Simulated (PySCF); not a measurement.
A structure optimised at B3LYP-D3(BJ)/def2-SVP, used in a PySCF frequency run:

```
Si
F 1 1.6256
F 1 1.6256 2 106.12
C 1 1.8572 2 108.73 3 116.81
H 4 1.1011 1 110.65 2 62.39
H 4 1.1011 5 108.34 1 -121.47
H 4 1.1022 5 108.49 6 -117.58
As 1 2.3664 2 107.26 3 -114.40
H 8 1.5317 1 90.67 2 -169.17
H 8 1.5317 9 91.96 1 -90.69
```

Problem. Write its SMILES, formula and point group.

Solution. C[Si](F)(F)[AsH2], CH₅AsF₂Si, Cs

Problem. What are its rotational constants (standard atomic weights)?

Solution. 3.5548, 1.3320, 1.3120 GHz
